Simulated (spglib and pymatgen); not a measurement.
## Ca(PRu)₂ in I4/mmm

```cif
data_Ca2P4Ru4
_chemical_formula_sum 'Ca2 P4 Ru4'
_space_group_name_H-M_alt 'I4/mmm'
_space_group_IT_number 139
_space_group_name_Hall '-I 4 2'
_cell_length_a 4.04660
_cell_length_b 4.04660
_cell_length_c 9.92734
_cell_angle_alpha 90.000
_cell_angle_beta 90.000
_cell_angle_gamma 90.000
loop_
_atom_site_label
_atom_site_type_symbol
_atom_site_symmetry_multiplicity
_atom_site_Wyckoff_symbol
_atom_site_fract_x
_atom_site_fract_y
_atom_site_fract_z
_atom_site_occupancy
Ca1 Ca 2 a 0.00000 0.00000 0.00000 1
P1 P 4 e 0.00000 0.00000 0.36429 1
Ru1 Ru 4 d 0.00000 0.50000 0.25000 1
```

Decompose the zone-centre vibrations into irreducible representations and say which are IR or Raman active.

Point group 4/mmm, 5 atoms in the primitive cell, 15 modes. Γ = A1g + B1g + 2Eg + 3A2u + 3Eu. Acoustic: A2u + Eu. IR active: 2A2u + 2Eu. Raman active: A1g + B1g + 2Eg. Silent: none. (Labels as in phonopy's character tables, standard setting.)

The structure is the DFT-relaxed one (GGA, GGA+U or r2SCAN) of Materials Project entry mp-5157. By spglib and pymatgen, symprec 0.01 Å.
